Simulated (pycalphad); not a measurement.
Computed with pycalphad from the COST 507 light-alloy database (1999), at 1 atm. The data set is of 1999 and partly superseded. Not assessed as a whole: an extrapolation from subsystems, which can miss ternary compounds. Diffusion is slow at the low end, where real alloys seldom reach equilibrium.

### Question
How does the equilibrium phase assembly of Al-0.72Zn-0.25Cu (at.%) change on cooling from 827 °C to 87 °C?

### Answer
| T (°C) | phases above | phases below |
|---|---|---|
| 656.0 | LIQUID | FCC_A1 + LIQUID |
| 638.5 | FCC_A1 + LIQUID | FCC_A1 |
| 314.6 | FCC_A1 | ALCU_THETA + FCC_A1 |
Changes were sought between steps of 20 K, so a narrower field can be missed.

Database names, with the compositions (at.%) that they take in these runs: ALCU_THETA: Al 67 Cu 33. FCC_A1 is fcc.
